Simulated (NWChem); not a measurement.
```csv
,SMILES,formula,geometry optimised at
A,C1COCCO1,C4H8O2,PBE-D3(BJ)/def2-SVP
B,[NH]=[W](=[NH])([NH2])[OH],WN3H5O,PBE0/def2-SVP
C,CB(C)[SiH3],C2H9BSi,PBE-D3(BJ)/def2-SVP
D,[NH2][Nb](=[O])([Cl])[Cl],NbNH2OCl2,PBE0/def2-SVP
```

Q: Rank by dipole moment, lowest first, as NWChem gives it at revPBE/def2-SVP; def2 core potentials past Kr. Flexible species stand in one conformer each, which need not be the lowest.

A: A (0.00 D), B (1.01 D), C (1.53 D), D (3.60 D)
